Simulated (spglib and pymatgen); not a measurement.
**Cs2TlBiF6: one structure**

```cif
data_Bi4Cs8F24Tl4
_chemical_formula_sum 'Cs8 Tl4 Bi4 F24'
_space_group_name_H-M_alt 'Fm-3m'
_space_group_IT_number 225
_space_group_name_Hall '-F 4 2 3'
_cell_length_a 9.77053
_cell_length_b 9.77053
_cell_length_c 9.77053
_cell_angle_alpha 90.000
_cell_angle_beta 90.000
_cell_angle_gamma 90.000
loop_
_atom_site_label
_atom_site_type_symbol
_atom_site_symmetry_multiplicity
_atom_site_Wyckoff_symbol
_atom_site_fract_x
_atom_site_fract_y
_atom_site_fract_z
_atom_site_occupancy
Cs1 Cs 8 c 0.25000 0.25000 0.25000 1
Tl1 Tl 4 b 0.50000 0.50000 0.50000 1
Bi1 Bi 4 a 0.00000 0.00000 0.00000 1
F1 F 24 e 0.00000 0.00000 0.23051 1
```

Q: With the formal charges Cs +1, Tl +1, Bi +3, F -1, give the electrostatic site potentials and the Ewald energy per formula unit.

A: Ewald energy -82.61 eV per Cs2TlBiF6 (-7971 kJ/mol). Potentials: Cs (8c) -7.91 V, Tl (4b) -11.17 V, Bi (4a) -25.78 V, F (24e) 10.15 V (zero of potential: the cell average). This is the point-charge term alone, without repulsion, polarisation or covalency.

Coordinates from mp-557664 of the Materials Project (computed, not measured). Analysis: spglib and pymatgen, 0.01 Å.
